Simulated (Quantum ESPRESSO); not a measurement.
**Cost against accuracy: conv_thr for TiO2 (P1, 9 atoms in the cell)**

Cell: a = 2.9683 Å, b = 4.7076 Å, c = 7.2412 Å, α = 88.08°, β = 78.18°, γ = 90.00°.

Method: PBEsol, PseudoDojo standard norm-conserving (PBESOL) pseudopotentials (plane waves; Quantum ESPRESSO).

Base settings: ecutwfc = 85 Ry; occupations = smearing; smearing = fermi-dirac; degauss = 0.0036749 Ry; potentials = {Ti: Ti.upf, O: O.upf}; K_POINTS = automatic 5 3 2 0 0 0; conv_thr = 1e-10 Ry; mixing_beta = 0.3.

Misses are taken against the tightest run, 7.3e-14 Ry, which need not be fully converged itself. The energy is the free energy per atom.

The count of work is k-points × plane waves × bands × iterations; it is no time, and leaves out set-up, grids and terms that scale otherwise. Core times come from one kind of shared machine and are given to one figure; runs under 30 s give none.

The starting cell comes from a database of computed structures (which also holds hypothetical and non-ambient phases and stackings), without a prior relaxation at this level. In the base run, with a pressure of about -3 GPa the cell is away from its equilibrium volume at this level.

```
conv_thr    energy less reference (meV/atom)  pressure less reference (GPa)  largest difference in the force on any atom (eV/Å)  count of work / reference  core time / reference (rough)
----------  --------------------------------  -----------------------------  --------------------------------------------------  -------------------------  -----------------------------
0.0073 Ry                               4.95                           0.71                                               0.069                       0.29                            0.4
0.00073 Ry                              0.28                           0.34                                               0.019                       0.38                            0.4
7.3e-05 Ry                              0.03                           0.07                                               0.008                       0.42                            0.6
7.3e-06 Ry                              0.00                           0.05                                               0.002                       0.46                            0.5
7.3e-07 Ry                              0.00                          -0.02                                               0.001                       0.58                            0.6
7.3e-08 Ry                              0.00                           0.01                                               0.000                       0.62                            0.8
7.3e-10 Ry                              0.00                           0.00                                               0.000                       0.79                            1.0
1e-10 Ry                                0.00                           0.00                                               0.000                       0.79                            0.9
7.3e-12 Ry                              0.00                           0.00                                               0.000                       0.88                            0.8
7.3e-14 Ry                              0.00                           0.00                                               0.000                        1.0                              1
```

Coarsest setting among those run that, with all tighter ones, holds the energy within 2 meV/atom of the reference: 0.00073 Ry, off by 0.28 meV/atom; it needs 0.38 of the reference's count of work and about 0.4 of the reference's time.

The step from 0.0073 Ry to 7.3e-10 Ry: it takes the miss in the energy from 5.0 to 0.00 meV/atom, for 2.7 times the count of work and roughly 2 times the time.
